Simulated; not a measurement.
Dissociation curve of Mg2, singlet.

- MRCISD+Q = unnamed code with FIC MRCISD+Q on CASSCF(4,8)/aug-cc-pVDZ, frozen core
- RCCSDT(Q) = CCSDT(Q) on RHF/aug-cc-pVDZ, frozen core
- FCI = full CI/aug-cc-pVDZ, frozen core

Total energies in hartree (comparable only within one method and basis):

```tsv
R / Å	MRCISD+Q	RCCSDT(Q)	FCI
2.74	-399.26634	-399.26672	-399.26678
2.90	-399.27307	-399.27354	-399.27359
3.06	-399.27724	-399.27778	-399.27783
3.29	-399.28057	-399.28113	-399.28117
3.38	-399.28133	-399.28189	-399.28193
3.50	-399.28206	-399.28260	-399.28264
3.60	-399.28248	-399.28300	-399.28303
3.70	-399.28279	-399.28328	-399.28331
3.80	-399.28300	-399.28347	-399.28350
3.99	-399.28325	-399.28367	-399.28369
4.16	-399.28336	-399.28374	-399.28376
4.48	-399.28340	-399.28372	-399.28373
4.91	-399.28329	-399.28354	-399.28355
5.33	-399.28311	-399.28333	-399.28333
5.97	-399.28286	-399.28304	-399.28304
6.38	-399.28274	-399.28291	-399.28291
7.20	-399.28259	-399.28275	-399.28275
7.90	-399.28253	-399.28268	-399.28268
8.72	-399.28249	-399.28264	-399.28264
9.72	-399.28246	-399.28261	-399.28261
10.88	-399.28245	-399.28260	-399.28260
```

At the minimum MRCISD+Q lies far from FCI: another state is possible.
